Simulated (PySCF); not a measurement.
Gas-phase reaction: InH + 2 C₃H₇ (n-propyl) ⇌ InH₃ + 6 CH₂

Method: PySCF energies (xtb for GFN2) plus ideal-gas RRHO corrections (1 bar). † marks an energy on the PBE0/def2-TZVP geometry and frequencies; other levels use their own. MP2 freezes the core. Open shells (unrestricted): C₃H₇ (n-propyl) (multiplicity 2), CH₂ (multiplicity 3); the rest are closed-shell singlets. GFN2 has no spin-polarisation term. B3LYP is the form with VWN-RPA correlation. In: scalar-relativistic def2 core potential, no spin-orbit coupling. No R ln 2 is added for the mirror-image form of C₃H₇ (n-propyl). InH, InH₃: computed as isolated molecules; such fragments, hydroxides, amides, oligomers or adducts are transient or little studied in the gas. MP2 isn't extrapolated to the basis-set limit; its ΔH°(298 K) is 2070.4 kJ in def2-SVP and 2136.4 kJ in def2-TZVPP. The harmonic model lacks anharmonicity and excited electronic states, which grow with temperature; levels with a mode under 35 cm⁻¹ are left out. Internal rotation in C₃H₇ (n-propyl) is treated as a harmonic vibration of one conformer, which makes the entropy rough. Warning, point group unlike the PBE0 one: C₃H₇ (n-propyl) (GFN2-xTB).

```csv
level,"ΔE electronic, kJ","ΔH°(298 K), kJ","ΔS°(298 K), J/K","ΔG°(2000 K), kJ"
B3LYP/def2-TZVP†,2232,2107,617,842
GFN2-xTB,3160,3031,600,1793
HF/def2-TZVP†,1543,1419,617,153
MP2/def2-SVP†,2195,2070,617,805
MP2/def2-TZVPP†,2261,2136,617,871
PBE/def2-TZVP†,2294,2169,617,904
```
ΔH° is lowest at HF/def2-TZVP† and highest at GFN2-xTB. No reference value is set beside these.
